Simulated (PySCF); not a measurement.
Gas-phase reaction: Au2 + 2 F ⇌ 2 AuF

Computed with PySCF and rigid-rotor harmonic-oscillator thermochemistry at 1 bar. † marks an energy on the PBE0/def2-TZVP geometry and frequencies. MP2 and CCSD(T) freeze the core. Open shells (unrestricted): F (multiplicity 2, electronic degeneracy 6); the rest are closed-shell singlets. Spin-orbit splitting is ignored; it lowers the true energy and changes the entropy of F. B3LYP is the form with VWN-RPA correlation. Au: scalar-relativistic def2 core potential, no spin-orbit coupling. MP2 isn't extrapolated to the basis-set limit; its ΔH°(298 K) is -263.8 kJ in def2-SVP and -327.0 kJ in def2-TZVPP. CCSD(T) isn't extrapolated to the basis-set limit; its ΔH°(298 K) is -282.2 kJ in def2-SVP and -333.1 kJ in def2-TZVPP. The harmonic model lacks anharmonicity and excited electronic states, which grow with temperature; levels with a mode under 35 cm⁻¹ are left out. Warning, large T1 diagnostic: Au2, AuF (CCSD(T)/def2-SVP†).

| level | ΔE electronic, kJ | ΔH°(298 K), kJ | ΔS°(298 K), J/K | ΔG°(1200 K), kJ |
|---|---|---|---|---|
| B3LYP/def2-TZVP† | -350 | -348 | -107 | -214 |
| BLYP/def2-TZVP† | -392 | -391 | -107 | -257 |
| CCSD(T)/def2-SVP† | -283 | -282 | -107 | -148 |
| MP2/def2-TZVPP† | -328 | -327 | -107 | -193 |
| PBE0/def2-QZVP† | -349 | -348 | -107 | -214 |
| PBE0/def2-SVP† | -334 | -333 | -107 | -199 |
| ωB97M-V/def2-TZVP† | -381 | -380 | -107 | -246 |
| ωB97X-V/def2-TZVP† | -386 | -385 | -107 | -251 |
ΔH° is lowest at BLYP/def2-TZVP† and highest at CCSD(T)/def2-SVP†. No reference value is set beside these.
